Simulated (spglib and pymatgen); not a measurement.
An unreduced description of a crystal follows.

```cif
data_C2HfZr
_chemical_formula_sum 'C2 Hf1 Zr1'
_space_group_name_H-M_alt 'P 1'
_space_group_IT_number 1
_cell_length_a 6.60700
_cell_length_b 3.30630
_cell_length_c 4.67581
_cell_angle_alpha 135.000
_cell_angle_beta 90.000
_cell_angle_gamma 120.028
loop_
_space_group_symop_operation_xyz
  'x, y, z'
loop_
_atom_site_label
_atom_site_type_symbol
_atom_site_fract_x
_atom_site_fract_y
_atom_site_fract_z
_atom_site_occupancy
C1 C 0.29477 0.63894 0.08531 1
C2 C 0.79477 0.63894 0.08531 1
Hf1 Hf 0.29477 0.63894 0.58531 1
Zr1 Zr 0.79477 0.63894 0.58531 1
```

### Question
What is the symmetry of this crystal? Give space group, standard cell and sites.

### Answer
Tetragonal, point group 4/mmm, Pearson symbol tP4; the primitive cell holds 4 atoms. Sites, in one of the equivalent choices of origin:

Space group P4/mmm (No. 123); a = 3.3063 Å, b = 3.3063 Å, c = 4.6679 Å, α = 90.00°, β = 90.00°, γ = 90.00°

```json
[
 {"atom": "Zr", "site": "1d", "symmetry": "4/mmm", "x": "0.5000", "y": "0.5000", "z": "0.5000"},
 {"atom": "Hf", "site": "1a", "symmetry": "4/mmm", "x": "0.0000", "y": "0.0000", "z": "0.0000"},
 {"atom": "C", "site": "1b", "symmetry": "4/mmm", "x": "0.0000", "y": "0.0000", "z": "0.5000"},
 {"atom": "C", "site": "1c", "symmetry": "4/mmm", "x": "0.5000", "y": "0.5000", "z": "0.0000"}
]
```

The structure is the DFT-relaxed one (GGA, GGA+U or r2SCAN) of Materials Project entry mp-1224170. (spglib and pymatgen; tolerance 0.01 Å.)
